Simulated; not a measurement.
**Ti2NOF MXene monolayer in a perpendicular field**

What dipole does a perpendicular field induce in the Ti2NOF MXene monolayer? A positive field points along +c.

Calculated with an electronic-structure code; plane-wave DFT, PBE-D3(BJ), built-in PAW (set soft_1); PAW set soft_1.

### Step 1. The starting structure

The cell holds 5 atoms: 1 F, 2 Ti, 1 N and 1 O. Its edges and angles: a = 3.029 Å, b = 3.029 Å, c = 40.044 Å, α = 90.0°, β = 90.0°, γ = 120.0°. Vacuum lies along c.

As a file:

```cif
data_structure
_symmetry_space_group_name_H-M 'P 1'
_symmetry_Int_Tables_number 1
_cell_length_a 3.0287
_cell_length_b 3.0287
_cell_length_c 40.0441
_cell_angle_alpha 90.000
_cell_angle_beta 90.000
_cell_angle_gamma 120.000
_cell_volume 318.12
loop_
_atom_site_label
_atom_site_type_symbol
_atom_site_fract_x
_atom_site_fract_y
_atom_site_fract_z
_atom_site_occupancy
F1 F 0.33333 0.66667 0.44326 1
Ti2 Ti 0.66667 0.33333 0.46801 1
N3 N 0.00000 0.00000 0.49786 1
Ti4 Ti 0.33333 0.66667 0.52770 1
O5 O 0.66667 0.33333 0.55674 1
```

### Step 2. Relaxation

The starting cell is a guess, so the in-plane lattice and the atoms are relaxed first, with the slab cut off from its images along the normal.

input.yaml reads:

```yaml
crystal:
  lattice:
    - [3.02874, 0.0, 0.0]
    - [-1.51437, 2.6229657815, 0.0]
    - [0.0, 0.0, 40.0441138032]
  atoms:
    - { symbol: F, position: [0.3333333333, 0.6666666667, 0.4432611516] }
    - { symbol: Ti, position: [0.6666666667, 0.3333333333, 0.4680121807], spin: 1.0 }
    - { symbol: "N", position: [0.0, 0.0, 0.4978557706] }
    - { symbol: Ti, position: [0.3333333333, 0.6666666667, 0.5276993605], spin: 1.0 }
    - { symbol: O, position: [0.6666666667, 0.3333333333, 0.5567388484] }
  periodic: [true, true, false]
magnetization:
  spin_polarized: true
kpoints:
  mp_grid: { grid: [12, 12, 1] }
hamiltonian:
  xc: pbe
  dispersion: d3bj
  pseudopotentials: { kind: paw, paw: { folder: soft_1 } }
scf:
  occupations: { method: fermi_dirac, width: 0.05 }
  convergence: { dr2_threshold: 1.0e-09 }
relax:
  f_tol: 0.004
  max_steps: 90
  cell: {}
output:
  write_potential: true
  write_density: true
  volumetric_format: npy
```

Started as:

```console
dft run input.yaml --threads 2 --pin off --max-ram 3072MiB --backend cpu --events-out ev --progress --plain --runs-dir out
```

Numbers of over 12 decimals in the logs are rounded to 6 here.

The program printed:

```text
Warning: relax.cell: scf.convergence.dr2_threshold = 1e-9 eV is looser than the 2.36371698549e-10 eV advised for a relaxation that steers and ends on the stress (1e-10 eV for each atom of the cell: 5, times the square of relax.cell.stress_2d_tol = 0.05 N/m over 14.5 Å (the atoms' height at the walk's start and 5 Å past either face), 3.438e-2 GPa, over a crystal's default 0.05). What an SCF threshold leaves in a stress goes as its square root, and in the free energy as the threshold itself, and one threshold admits the most on a small cell: [figures from the program's tests cut] Set scf.convergence.dr2_threshold to 2.36371698549e-10 eV or tighter. [rest of the remark cut]
Engine: dft, aarch64-unknown-linux-gnu
Pseudopotentials: kind: paw
Pseudopotential: F, paw, valence charge 7, recommended cutoff 420 eV (normal), soft_1/F.paw
Pseudopotential: Ti, paw, valence charge 12, recommended cutoff 420 eV (normal), soft_1/Ti.paw
Pseudopotential: N, paw, valence charge 5, recommended cutoff 420 eV (normal), soft_1/N.paw
Pseudopotential: O, paw, valence charge 6, recommended cutoff 420 eV (normal), soft_1/O.paw
Functional definition: PBE
  parameter kappa = 0.804
  parameter beta = 0.066725
  exchange = pbe_x(kappa = kappa, mu = beta*pi^2/3)
  correlation = pbe_c(beta = beta)
Crystal: 5 atoms, lattice volume = 318.122 Å³
Basis set: ecut = 420 eV, 6157 PW (Γ), exchange–correlation on 48×48×540 points (8 copies of the dense FFT grid, shifted against one another)
Bands: 27, of which v1, the nominal top of the filled ones, is band 21 counted from 1 (20 counted from 0)
Symmetry: 6 space group operations
Space group: P3m1 (ITA 156), of the structure as read, at distance tolerance 6.8e-5 Å
Magnetic group: BNS 156.49 (UNI 1279), of the structure as read, at distance tolerance 6.8e-5 Å
k-points: 19 of 144 (time reversal used)
Non-local potential: F, projectors of the file, l = 0: 2, l = 1: 2, l = 2: 1
Non-local potential: Ti, projectors of the file, l = 0: 3, l = 1: 2, l = 2: 3, l = 3: 1
Non-local potential: N, projectors of the file, l = 0: 2, l = 1: 2, l = 2: 1
Non-local potential: O, projectors of the file, l = 0: 2, l = 1: 2, l = 2: 1
PAW form: soft (Blöchl's): semilocal exchange-correlation on the pseudo side does not see the compensation charge
PAW one-centre angular grid: F, 110 points (default); XC on 64 Gauss nodes
PAW one-centre angular grid: Ti, 590 points (default); XC on 64 Gauss nodes
PAW one-centre angular grid: N, 110 points (default); XC on 64 Gauss nodes
PAW one-centre angular grid: O, 110 points (default); XC on 64 Gauss nodes
Initial density: superposition of atomic densities (neutral atoms: chi_scale 0, normalization atom)
Starting moments: Σ|m| = 2 μB on 2 of 5 sites
Initial wavefunctions: pseudopotential atomic-orbital guess
Functional: x = pbe(κ = 0.804, μ = 0.219515), c = pbe(β = 0.066725)
SCF iter   1: F=—  HF=-6772.672471 eV  |F-HF|=—  |Δ(HF+E_count)|=         —  Δρ=4.29e-2 (↑4.29e-2 ↓3.43e-2)  dr2=3.02e1  dr2_m=3.75e-1  M=0.826 μB ∫|m|=0.928 μB  β_m=0.30  ethr=3.10e-3  ⟨swp⟩=14.2  Hψ=7514  notcnv=0
Mixer restart at iter 1: flushing history
preconditioner: auto → LDOS  [metal: Δε(μ)=0.051 eV  Ē_g=10.993 eV  σ=0.050 eV  W_gap=0.25  n_scr=24 (ndim 8)  ℏωp=10.2 eV  f_vac=0.802  D(μ)=1.32/eV (n_scr^D=10)]
spin=Collinear: LDOS preconditioning applied to the charge; magnetization (m = ρ↑ − ρ↓) channel mixes plain (no charge-response kernel on spin).
SCF iter   2: F=—  HF=-6767.295572 eV  |F-HF|=—  |Δ(HF+E_count)|=    5.38e0  Δρ=1.98e-2 (↑1.98e-2 ↓1.35e-2)  dr2=6.06e0  dr2_m=1.86e-1  M=0.762 μB ∫|m|=0.902 μB  β_m=0.41  ethr=3.10e-3  ⟨swp⟩=5.0  Hψ=3222  notcnv=0  defer=15
SCF iter   3: F=—  HF=-6766.082937 eV  |F-HF|=—  |Δ(HF+E_count)|=    1.21e0  Δρ=7.10e-3 (↑7.10e-3 ↓6.98e-3)  dr2=2.41e-1  dr2_m=6.39e-2  M=0.579 μB ∫|m|=0.745 μB  β_m=0.60  ethr=3.10e-3  ⟨swp⟩=5.1  Hψ=2814  notcnv=0  defer=17
SCF iter   4: F=—  HF=-6766.328092 eV  |F-HF|=—  |Δ(HF+E_count)|=         —  Δρ=6.89e-3 (↑6.89e-3 ↓3.85e-3)  dr2=1.52e-1  dr2_m=7.11e-2  M=0.240 μB ∫|m|=0.335 μB  β_m=0.60  ethr=5.75e-4  ⟨swp⟩=4.6  Hψ=2415  notcnv=0  defer=17
SCF iter   5: F=—  HF=-6766.297322 eV  |F-HF|=—  |Δ(HF+E_count)|=   3.08e-2  Δρ=2.66e-3 (↑2.66e-3 ↓1.51e-3)  dr2=1.20e-2  dr2_m=1.19e-2  M=0.183 μB ∫|m|=0.242 μB  β_m=0.80  ethr=3.61e-4  ⟨swp⟩=3.2  Hψ=1714  notcnv=0  defer=12
SCF iter   6: F=—  HF=-6766.302225 eV  |F-HF|=—  |Δ(HF+E_count)|=   4.90e-3  Δρ=1.24e-3 (↑6.28e-4 ↓1.24e-3)  dr2=8.15e-3  dr2_m=1.51e-3  M=0.119 μB ∫|m|=0.141 μB  β_m=0.73  ethr=2.86e-5  ⟨swp⟩=3.6  Hψ=2584  notcnv=0  defer=12
SCF iter   7: F=—  HF=-6766.300908 eV  |F-HF|=—  |Δ(HF+E_count)|=   1.32e-3  Δρ=5.81e-4 (↑4.50e-4 ↓5.81e-4)  dr2=2.29e-4  dr2_m=7.38e-4  M=0.094 μB ∫|m|=0.106 μB  β_m=0.87  ethr=1.94e-5  ⟨swp⟩=4.3  Hψ=2467  notcnv=0  defer=4
SCF iter   8: F=—  HF=-6766.301289 eV  |F-HF|=—  |Δ(HF+E_count)|=   3.81e-4  Δρ=2.58e-4 (↑2.58e-4 ↓2.57e-4)  dr2=4.25e-4  dr2_m=1.01e-4  M=0.038 μB ∫|m|=0.043 μB  β_m=0.89  ethr=5.45e-7  ⟨swp⟩=3.9  Hψ=2444  notcnv=0  defer=4
SCF iter   9: F=—  HF=-6766.301288 eV  |F-HF|=—  |Δ(HF+E_count)|=   1.27e-6  Δρ=1.28e-4 (↑1.28e-4 ↓1.23e-4)  dr2=4.94e-5  dr2_m=3.31e-5  M=0.018 μB ∫|m|=0.022 μB  β_m=0.94  ethr=5.45e-7  ⟨swp⟩=2.9  Hψ=2096  notcnv=0  defer=5
SCF iter  10: F=—  HF=-6766.301287 eV  |F-HF|=—  |Δ(HF+E_count)|=   1.19e-6  Δρ=6.55e-5 (↑5.36e-5 ↓6.55e-5)  dr2=2.15e-5  dr2_m=4.96e-6  M=0.005 μB ∫|m|=0.007 μB  β_m=0.94  ethr=1.18e-7  ⟨swp⟩=3.2  Hψ=2350  notcnv=0  defer=4
SCF iter  11: F=—  HF=-6766.301287 eV  |F-HF|=—  |Δ(HF+E_count)|=   3.08e-7  Δρ=2.43e-5 (↑2.43e-5 ↓1.25e-5)  dr2=2.14e-6  dr2_m=3.81e-7  M=0.001 μB ∫|m|=0.002 μB  β_m=0.87  ethr=5.12e-8  ⟨swp⟩=3.0  Hψ=2193  notcnv=0  defer=4
SCF iter  12: F=—  HF=-6766.301287 eV  |F-HF|=—  |Δ(HF+E_count)|=   8.61e-8  Δρ=9.76e-6 (↑4.52e-6 ↓9.76e-6)  dr2=3.58e-7  dr2_m=3.94e-8  M=0.000 μB ∫|m|=0.001 μB  β_m=0.77  ethr=5.10e-9  ⟨swp⟩=3.3  Hψ=2295  notcnv=0  defer=4
SCF iter  13: F=—  HF=-6766.301287 eV  |F-HF|=—  |Δ(HF+E_count)|=   1.03e-7  Δρ=2.18e-6 (↑2.18e-6 ↓1.67e-6)  dr2=6.73e-9  dr2_m=9.50e-9  M=0.000 μB ∫|m|=0.000 μB  β_m=0.88  ethr=8.53e-10  ⟨swp⟩=3.1  Hψ=2195  notcnv=0  defer=4
SCF iter  14: F=—  HF=-6766.301287 eV  |F-HF|=—  |Δ(HF+E_count)|=   5.94e-8  Δρ=8.71e-7 (↑5.20e-7 ↓8.71e-7)  dr2=4.28e-9  dr2_m=5.56e-10  M=0.000 μB ∫|m|=0.000 μB  β_m=0.84  ethr=1.60e-11  ⟨swp⟩=4.0  Hψ=2628  notcnv=0  defer=4
[...]
relax step   7: F+E_penalty+E_count = -6767.16178745 eV  Δ(F+E_penalty+E_count) = -2.655e-6 eV  max|allowed force component| = 2.537e-4 eV/Å  Δτ_max = 0.0002 Å  P = -0.001 N/m  Ω = 307.815 Å³  energy of the carried Pulay correction = +4.444e-3 eV  fix = [c, alpha, beta]  reactions: c -0.000 N/m  (5 SCF iters, accepted)
[...]
relax step   8: F+E_penalty+E_count = -6767.15828855 eV  Δ(F+E_penalty+E_count) = +3.499e-3 eV  max|allowed force component| = 5.855e-4 eV/Å  Δτ_max = 0.0000 Å  P = -0.105 N/m  Ω = 307.815 Å³  fix = [c, alpha, beta]  reactions: c -0.000 N/m  stress off target by 1.05e-1 N/m on what of the cell is left free  SCF on the basis re-selected at this cell (its energy is not comparable with the rows above)  (7 SCF iters)
[...]
relax step   9: F+E_penalty+E_count = -6767.15839535 eV  Δ(F+E_penalty+E_count) = -1.068e-4 eV  max|allowed force component| = 4.210e-4 eV/Å  Δτ_max = 0.0007 Å  P = -0.005 N/m  Ω = 307.605 Å³  energy of the carried Pulay correction = +8.910e-5 eV  fix = [c, alpha, beta]  reactions: c -0.000 N/m  (8 SCF iters, accepted)
iter 1 solved again at ethr=9.69e-8 eV; its pass at ethr=3.10e-3 eV (dr2=4.07e-5 eV) is discarded
SCF iter   1: F=—  HF=-6767.158223 eV  |F-HF|=—  |Δ(HF+E_count)|=         —  Δρ=1.59e-6 (↑1.59e-6 ↓1.57e-6)  dr2=6.80e-9  dr2_m=9.24e-12  M=0.000 μB ∫|m|=0.000 μB  β_m=0.65  ethr=9.69e-8  ⟨swp⟩=7.2  Hψ=12680  notcnv=0
eigensolver tolerance schedule: the retry pair's looser diagonalisation over-reported the residual by 5982.88 of it (diagonalisation noise at 0.23 of the residual, at the tolerance the schedule requests for it); recorded, not acted on — ethr = c·dr2/N_el stays at c = 1.0e-1
preconditioner: auto → LDOS  [metal: Δε(μ)=0.066 eV  Ē_g=8.861 eV  σ=0.050 eV  W_gap=0.30  n_scr=20 (ndim 8)  ℏωp=10.4 eV  f_vac=0.815  D(μ)=2.45/eV (n_scr^D=14)]
spin=Collinear: LDOS preconditioning applied to the charge; magnetization (m = ρ↑ − ρ↓) channel mixes plain (no charge-response kernel on spin).
SCF iter   2: F=—  HF=-6767.158258 eV  |F-HF|=—  |Δ(HF+E_count)|=   3.48e-5  Δρ=7.15e-7 (↑7.15e-7 ↓6.94e-7)  dr2=3.51e-9  dr2_m=6.50e-12  M=0.000 μB ∫|m|=0.000 μB  β_m=0.45  ethr=1.62e-11  ⟨swp⟩=5.3  Hψ=3674  notcnv=0
SCF iter   3: F=—  HF=-6767.158258 eV  |F-HF|=—  |Δ(HF+E_count)|=   1.66e-9  Δρ=4.07e-7 (↑4.07e-7 ↓3.90e-7)  dr2=9.08e-10  dr2_m=3.46e-12  M=0.000 μB ∫|m|=0.000 μB  β_m=0.69  ethr=8.36e-12  ⟨swp⟩=3.0  Hψ=1711  notcnv=0
SCF iter   4: F=-6767.158258 eV  HF=-6767.158258 eV  |F-HF|=8.99e-10  |Δ(HF+E_count)|=   1.04e-8  Δρ=8.63e-8 (↑8.36e-8 ↓8.63e-8)  dr2=5.79e-11  dr2_m=7.33e-13  M=0.000 μB ∫|m|=0.000 μB  ethr=2.16e-12  ⟨swp⟩=12.9  Hψ=8659  notcnv=0
the starting moments were not kept: the SCF closed with an absolute magnetisation of 4.5e-6 μB, where they sum to 2 μB in size (2 sites). That is at most 0.1 of that sum. Measured as dr2_m measures the in/out step, that magnetisation stands 7.2e-12 eV from none, at or under the dr2_threshold of 1.0e-9 eV: it is no larger than a step whose dr2_m would equal this threshold.
SCF 10 converged in 4 iterations: F = -6767.158258 eV  dr2 = 5.79e-11
relax step  10: F+E_penalty+E_count = -6767.15825826 eV  Δ(F+E_penalty+E_count) = +1.371e-4 eV  max|allowed force component| = 4.086e-4 eV/Å  Δτ_max = 0.0000 Å  P = -0.007 N/m  Ω = 307.605 Å³  fix = [c, alpha, beta]  reactions: c -0.000 N/m  stress off target by 6.79e-3 N/m on what of the cell is left free  SCF on the basis re-selected at this cell (its energy is not comparable with the rows above)  (4 SCF iters)
basis re-selected at this cell: Δ(F+E_penalty+E_count) = +1.371e-4 eV, ΔP = -0.002 N/m vs the last step (what re-selecting the basis moved, of the pressure what is left beyond the Pulay correction that the steps carried, after the strain that the cell walked since its last selection, with what the two solves' SCF thresholds leave and, on support functions, any second-order correction that the steps lacked; it is no m [...]
WARN: The output density's exchange-correlation potential varies sharply where the density is thin. Do not read a vacuum level from v_tot or v_xc, or from such a field of the output density. On a cell that repeats whose density bears no net charge and no dipole along the vacuum's axis use v_es (v_loc + v_h of the components); under efield.dipole_correction with no amplitude use v_es + v_field, which holds any externa [...]
SCF converged after 4 iterations
Magnetization: 0.0000 μB (21.0000 up, 21.0000 down)
Absolute magnetization: 0.0000 μB (∫|ρ↑−ρ↓|, with the PAW one-centre terms)
Spin contamination: 0.0000 ħ² per cell (⟨S²⟩ above its minimum at these occupations)
Per-site moments (μB) at R_I (Å): [(1.0104699737499383e-7, 0.883446), (2.3540141049495834e-6, 0.848331), (-9.644786538373196e-8, 0.848331), (3.9236369185436613e-7, 0.811235), (3.2154658489161913e-8, 0.811235)]
Free energy (F): -6767.158258 eV
Harris-Foulkes:  -6767.158258 eV  (|F-HF|=8.99e-10)
Internal energy: -6767.138878 eV  (E = F + TS)
E sigma→0 (E₀):  -6767.148568 eV
Entropy (-TS):   -0.019381 eV (-3.876 meV/atom)
Fermi energy:    -5.285346 eV
--- Per-component energies (eV) ---
  E_band       = -1088.398317
  E_kinetic    = 1058.671761
  E_local      = -171524.579919  (includes V_loc(G=0)·N_el)
  E_nonlocal   = 294.085357
  E_hartree    = 85061.852319
  E_xc         = -442.784468
  E_vxc        = -559.758453  (∫ρ·V_xc dr)
  E_paw        = -2578.089451  (= ΣΔE_a)
  E_vpaw       = -480.524009  (= ΣTr[D̂ρ^β])
  E_aug_tail   = 0.002187  (compensation charges beyond the density's cutoff)
  E_ewald      = 81364.874282
  E_disp       = -1.170946  (pairwise vdW)
  E_smearing   = -0.019381  (= −TS)
  E_closure    = -0.000000  (closes the sum)
  Σ components = -6767.158258   (vs F -6767.158258, Δ=0.00e0)
--- Forces (eV/Å), atoms counted from 1 ---
  atom   1  F     -0.00000000     0.00000000     0.00019980
  atom   2  Ti     0.00000000    -0.00000000    -0.00040798
  atom   3  N      0.00000000     0.00000000     0.00002414
  atom   4  Ti    -0.00000000    -0.00000000     0.00026350
  atom   5  O      0.00000000    -0.00000000    -0.00007618
  max |Σ_I F_I| component: 3.28e-6 eV/Å
--- 2D stress c σ (N/m, compression-positive) ---
       -0.006792       0.000000       0.000000
        0.000000      -0.006792      -0.000000
        0.000000      -0.000000      -0.000000
  P = ½ c Tr σ = -0.0068 N/m
--- Band table (eV; the first three rows and the last of 38) ---
  k-point 0 ↑: bands = [... 17 lower, -8.9924, -8.6100, -8.6100, -5.3258, -5.3258, -4.8707, -4.1169, -4.1169, ... 2 higher]
  k-point 1 ↑: bands = [... 17 lower, -9.1704, -8.7090, -8.6216, -5.4360, -5.2262, -4.8466, -4.1213, -4.0380, ... 2 higher]
  k-point 2 ↑: bands = [... 17 lower, -9.7094, -8.9282, -8.5887, -5.7043, -4.9543, -4.7954, -4.0561, -3.8528, ... 2 higher]
  k-point 18 ↓: bands = [... 17 lower, -10.5596, -9.3579, -8.9964, -4.9014, -4.6654, -4.3014, -3.7408, -3.4803, ... 2 higher]
  the weakly bound empty levels are not read free of the cell's end (no_gap_told)
--- Relaxed structure (8 steps of the walk, 8 accepted, 2 SCFs on fresh bases) ---
  F+E_penalty+E_count = -6767.15825826 eV   max|allowed force component| = 4.086e-4 eV/Å   (the final SCF, on the basis selected at the relaxed cell)
  cell:  # Å, volume = 307.6054 Å³
    - [2.978258, 0, 0]
    - [-1.489129, 2.579247, 0]
    - [0, 0, 40.0441138032]
  atoms:
    - { symbol: F, position: [0.333333, 0.666667, 0.438912] }
    - { symbol: Ti, position: [0.666667, 0.333333, 0.470797] }
    - { symbol: N, position: [0, 0, 0.498970] }
    - { symbol: Ti, position: [0.333333, 0.666667, 0.530527] }
    - { symbol: O, position: [0.666667, 0.333333, 0.554362] }
```

It took 3.8 min on 2 threads of Arm Neoverse V1, shared host; peak memory 0.7 GiB; 7.6 min of CPU time.

The steps of the relaxation:

| step | energy less that of the first step (eV) | largest force component (eV/Å) | volume (Å³) |
| --- | --- | --- | --- |
| 1 | 0.0000 | 3.7580 | 318.12 |
| 2 | -0.7700 | 1.4128 | 313.11 |
| 3 | -0.8530 | 0.3234 | 304.06 |
| 4 | -0.8603 | 0.0675 | 307.56 |
| 5 | -0.8605 | 0.0236 | 307.84 |
| 6 | -0.8605 | 0.0040 | 307.82 |
| 7 | -0.8605 | 0.0003 | 307.82 |
| 8* | -0.8570 | 0.0006 | 307.82 |
| 9 | -0.8571 | 0.0004 | 307.61 |
| 10* | -0.8570 | 0.0004 | 307.61 |

Relaxation steps marked * repeat the geometry before them on a plane-wave basis chosen anew for their cell, so energy and pressure can jump there.

Forces are held to the 6 operations that the run works with; a distortion that breaks them can't arise in this run.

| cell as run | before | after | change |
| --- | --- | --- | --- |
| a (Å) | 3.029 | 2.978 | -1.7 % |
| b (Å) | 3.029 | 2.978 | -1.7 % |

The atoms that moved most (Å, along periodic axes as changes of fractional coordinates times the final cell, across vacuum about the mean position):

| atom | dx | dy | dz | length |
| --- | --- | --- | --- | --- |
| F1 | 0.000 | 0.000 | -0.174 | 0.174 |
| Ti4 | 0.000 | 0.000 | 0.113 | 0.113 |
| Ti2 | 0.000 | 0.000 | 0.111 | 0.111 |
| O5 | 0.000 | 0.000 | -0.095 | 0.095 |
| N3 | 0.000 | 0.000 | 0.045 | 0.045 |

Final coordinates:

```xyz
5
Lattice="2.9783 0.0000 0.0000 -1.4891 2.5792 0.0000 0.0000 0.0000 40.0441" Properties=species:S:1:pos:R:3
F     0.0000    1.7195   17.5759
Ti    1.4891    0.8597   18.8526
N     0.0000    0.0000   19.9808
Ti    0.0000    1.7195   21.2445
O     1.4891    0.8597   22.1989
```

This step gave:

```yaml
energy_at_zero_smearing: -6767.1486 eV
```

The lattice constant a goes from 3.029 to 2.978 Å.

(Part 1 of 2 ends here.)

[Logs are printed without paths, hosts, clocks, repeated set-up lines and the standing remarks that a program may print on its own settings, such as how far it seeks lower states.]

[Hosts, paths, dates, database ids (printed as entryN), source tags and the programs' standing remarks are cut or masked in the printed files.]

[Maps of the electrostatic potential energy from the program leave out the sawtooth potential of an applied field or a dipole correction, so their vacuum need not be flat; planar profiles and work functions include it.]
